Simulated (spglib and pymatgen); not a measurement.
```yaml
crystal:
  lattice:
    - [7.11346, 0.00000, 0.00000]
    - [0.00000, 7.29566, 0.00000]
    - [0.00000, 0.00000, 3.86162]
  atoms:
    - { symbol: Er, position: [0.50000, 0.50000, 0.50000] }
    - { symbol: Er, position: [0.00000, 0.00000, 0.00000] }
    - { symbol: Fe, position: [0.41289, 0.14572, 0.00000] }
    - { symbol: Fe, position: [0.58711, 0.85428, 0.00000] }
    - { symbol: Fe, position: [0.91289, 0.35428, 0.50000] }
    - { symbol: Fe, position: [0.08711, 0.64572, 0.50000] }
    - { symbol: Fe, position: [0.85637, 0.59491, 0.00000] }
    - { symbol: Fe, position: [0.14363, 0.40509, 0.00000] }
    - { symbol: Fe, position: [0.35637, 0.90509, 0.50000] }
    - { symbol: Fe, position: [0.64363, 0.09491, 0.50000] }
    - { symbol: Ge, position: [0.22031, 0.21121, 0.50000] }
    - { symbol: Ge, position: [0.77969, 0.78879, 0.50000] }
    - { symbol: Ge, position: [0.72031, 0.28879, 0.00000] }
    - { symbol: Ge, position: [0.27969, 0.71121, 0.00000] }
```

**Question.** Give the reciprocal lattice vectors (with 2π) and the volume of the Brillouin zone.

**Answer.** rows in 1/Å:
```
0.8833  0.0000  0.0000
0.0000  0.8612  0.0000
0.0000  0.0000  1.6271
```

Zone volume 1.238 Å⁻³.

**Question.** How many irreducible k-points remain of a Γ-centred 4×4×6 mesh, with time reversal?

**Answer.** 36 of 96.

The structure is the DFT-relaxed one (GGA, GGA+U or r2SCAN) of Materials Project entry mp-20480. (spglib and pymatgen; tolerance 0.01 Å.)
